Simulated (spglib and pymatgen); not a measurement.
Space group P6₃ (No. 173); a = 7.2862 Å, b = 7.2862 Å, c = 13.7903 Å, α = 90.00°, β = 90.00°, γ = 120.00°

```tsv
atom	site	symmetry	x	y	z
Cs	2b	3..	0.6667	0.3333	0.0154
Cs	2b	3..	0.3333	0.6667	0.1432
I	6c	1	0.3336	0.1392	0.3200
I	2a	3..	0.0000	0.0000	0.0702
O	6c	1	0.3330	0.3857	0.3276
O	6c	1	0.3517	0.1138	0.1917
O	2b	3..	0.6667	0.3333	0.3387
O	2a	3..	0.0000	0.0000	0.3125
O	6c	1	0.1608	0.2527	0.0094
```

Primitive lattice vectors (Å):
```
 7.2862   0.0000   0.0000
-3.6431   6.3100   0.0000
 0.0000   0.0000  13.7903
```

Give the reciprocal lattice vectors (with 2π) and the volume of the Brillouin zone.

rows in 1/Å:
```
0.8623  0.4979  0.0000
0.0000  0.9957  0.0000
0.0000  0.0000  0.4556
```

Zone volume 0.3912 Å⁻³.

Reduce the Γ-centred 7×7×4 Monkhorst–Pack mesh by symmetry and time reversal: how many points are left?

27 of 196.

Coordinates from mp-1196065 of the Materials Project (computed, not measured). Analysis: spglib and pymatgen, 0.01 Å.
